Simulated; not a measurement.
C2H9NOSi2, SMILES N[Si@H]1OCC[SiH2]1.

The structure is a stationary point at PBE0-D3(BJ)/def2-SVP. The structure was generated by enumeration; whether it is a known compound was not checked. One conformer was computed; it need not be the lowest.

Two levels are set side by side: PBE/def2-SVPD and CAM-B3LYP/def2-SVPD. Energy differences of separate SCF runs at the same geometry; the states with an electron removed or added have multiplicity 2 and 2. Differences are taken from unrounded values.

| quantity | PBE |
|---|---|
| vertical ionisation energy (eV) | 8.64 |
| vertical singlet–triplet gap (eV) | 4.97 |

Question: These are the PBE values. What does CAM-B3LYP give? (The exact figures need the calculation; the answer reports its results.)

Answer: 
| quantity | CAM-B3LYP | PBE minus CAM-B3LYP |
|---|---|---|
| vertical ionisation energy (eV) | 9.25 | -0.61 |
| vertical singlet–triplet gap (eV) | 5.70 | -0.72 |
